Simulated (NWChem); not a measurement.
```csv
,SMILES,formula,geometry optimised at
A,F/C(=C/C)C,C4H7F,PBE0/def2-SVP
B,c1ccsc1F,C4H3FS,B3LYP/6-31G* (spherical d)
C,O[Si]1(Cl)OCO1,CH3ClO3Si,PBE-D3(BJ)/def2-SVP
D,[SH][Ca][SH],CaH2S2,PBE0/def2-SVP
```

Question: Rank by lowest singlet excitation energy, lowest first, as NWChem gives it at Hartree-Fock/6-31+G*, CIS. Flexible species stand in one conformer each, which need not be the lowest.

Answer: D (4.65 eV), B (6.14 eV), A (7.10 eV), C (9.27 eV)
